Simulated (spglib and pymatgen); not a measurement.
```cif
data_Ge12Pt2Yb4
_chemical_formula_sum 'Yb4 Ge12 Pt2'
_space_group_name_H-M_alt 'Amm2'
_space_group_IT_number 38
_space_group_name_Hall 'A 2 -2'
_cell_length_a 4.28516
_cell_length_b 3.90768
_cell_length_c 22.47232
_cell_angle_alpha 90.000
_cell_angle_beta 90.000
_cell_angle_gamma 90.000
loop_
_atom_site_label
_atom_site_type_symbol
_atom_site_symmetry_multiplicity
_atom_site_Wyckoff_symbol
_atom_site_fract_x
_atom_site_fract_y
_atom_site_fract_z
_atom_site_occupancy
Yb1 Yb 2 a 0.00000 0.00000 0.00040 1
Yb2 Yb 2 a 0.00000 0.00000 0.33350 1
Ge1 Ge 2 a 0.00000 0.00000 0.71710 1
Ge2 Ge 2 a 0.00000 0.00000 0.60660 1
Ge3 Ge 2 b 0.50000 0.50000 0.95570 1
Ge4 Ge 2 b 0.50000 0.50000 0.38870 1
Ge5 Ge 2 b 0.50000 0.50000 0.59970 1
Ge6 Ge 2 b 0.50000 0.50000 0.71010 1
Pt1 Pt 2 b 0.50000 0.50000 0.28030 1
```

Decompose the zone-centre vibrations into irreducible representations and say which are IR or Raman active.

Point group mm2, 9 atoms in the primitive cell, 27 modes. Γ = 9A1 + 9B1 + 9B2. Acoustic: A1 + B1 + B2. IR active: 8A1 + 8B1 + 8B2. Raman active: 8A1 + 8B1 + 8B2. Silent: none. (Labels as in phonopy's character tables, standard setting.)

Coordinates from mp-1092256 of the Materials Project (computed, not measured). (spglib and pymatgen; tolerance 0.01 Å.)
